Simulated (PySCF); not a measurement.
Gas-phase reaction: c-Si₃H₆ + 3 OH = 3 H₂SiO + 3 H

Method: PySCF energies plus ideal-gas RRHO corrections (1 bar). † marks an energy on the PBE0/def2-TZVP geometry and frequencies; other levels use their own. Open shells (unrestricted): OH (multiplicity 2), H (multiplicity 2); the rest are closed-shell singlets. Spin-orbit splitting is ignored; it lowers the true energy and changes the entropy of OH. c-Si₃H₆, H₂SiO: computed as isolated molecules; such fragments, hydroxides, amides, oligomers or adducts are transient or little studied in the gas.

PBE/def2-TZVP† gives ΔH°(298 K) = -42 kJ.

Q: What do PBE/def2-SVP, r2SCAN/def2-TZVP†, PBE0/def2-TZVP give?

A: PBE/def2-SVP: -11 kJ; r2SCAN/def2-TZVP†: 21 kJ; PBE0/def2-TZVP: 48 kJ. For scale, ΔH°(298 K) is -42 kJ at this level, -17 kJ at ωB97M-V/def2-TZVP†, and runs from -985 to 191 kJ over the 20 levels computed.
